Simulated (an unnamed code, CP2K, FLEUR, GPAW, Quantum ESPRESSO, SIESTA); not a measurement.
## One structure in several programs: VPt (P1, 2 atoms in the cell)

Self-consistent single point.

```
CELL_PARAMETERS angstrom
      2.68627     0.00000     0.00000
      0.00000     2.68627     0.00000
      0.00000     0.00000     3.89258
ATOMIC_POSITIONS crystal
  V  0.47178 0.46256 0.50836
  Pt 0.02822 0.03744 0.99164
```

Shared settings, as the unnamed code writes them: kpoints.mp_grid.grid = 8 8 6; scf.occupations.method = gaussian; scf.occupations.width = 0.136 eV. Potentials and cutoffs stand in the table.

```tsv
code	model	pressure (GPa)	largest force (eV/Å)	cutoff
SIESTA	GGA PBEsol, numerical atomic orbitals DZP, PseudoDojo PBEsol standard norm-conserving potentials (rewritten from UPF to PSML)	-4.74	1.416	grid 300 Ry
GPAW	PBEsol, GPAW PAW datasets PBEsol (made by gpaw-setup)	-0.62	1.354	800 eV
CP2K	PBEsol, GPW, TZVP-MOLOPT-SR-GTH basis, GTH-PBE potentials (GTH_POTENTIALS)	-1.13	1.403	grid 600 Ry
Quantum ESPRESSO	PBEsol, SSSP 1.1.2 efficiency (PBE) pseudopotentials	-1.66	1.331	50 Ry
unnamed code	PBEsol, PAW files made with PBE	-1.64	1.329	default
FLEUR	PBEsol, all-electron FLAPW (FLEUR), scalar-relativistic valence	–	1.320	Kmax 3.7 1/bohr
```

Size of the force on each atom (eV/Å): Sizes of forces hide their directions.

```
code                 V1    Pt2
----------------  -----  -----
SIESTA            1.413  1.416
GPAW              1.352  1.354
CP2K              1.403  1.398
Quantum ESPRESSO  1.331  1.331
unnamed           1.329  1.329
FLEUR             1.316  1.320
```

A dash marks a value that a program does not give, or that is left out as unsure.

On the unnamed code's run: spin-orbit coupling is off. Spin polarisation is off.

The spread over the programs that give each value: pressure within 4.12 GPa; largest force within 0.096 eV/Å.

SIESTA and CP2K use small atom-centred bases, whose incompleteness enters pressures, forces and empty levels differently from a plane-wave cutoff. FLEUR treats all electrons, but the usual bases taken here (sphere radii, linearisation, local orbitals, empty states) were not tested for convergence, so the values are no reference for the others. The unnamed code's pressure is given at a fixed set of plane waves, as the other plane-wave codes print theirs; with its correction for the finite basis it is -1.51 GPa. In the pressure, SIESTA (by 3.11) and GPAW (by 1.01) lie more than 1 GPa from the median of the plane-wave programs. In the force vectors, SIESTA (by 0.117) lies more than 0.08 eV/Å from the median of the plane-wave programs.

The starting cell comes from a database of computed structures (which also holds hypothetical and non-ambient phases and stackings), without a prior relaxation at this level. Its atoms were displaced at random from the sites of space group no. 123.

Left out of this page: Elk (not drawn, or without a comparable value).

Keys are those of the unnamed code.
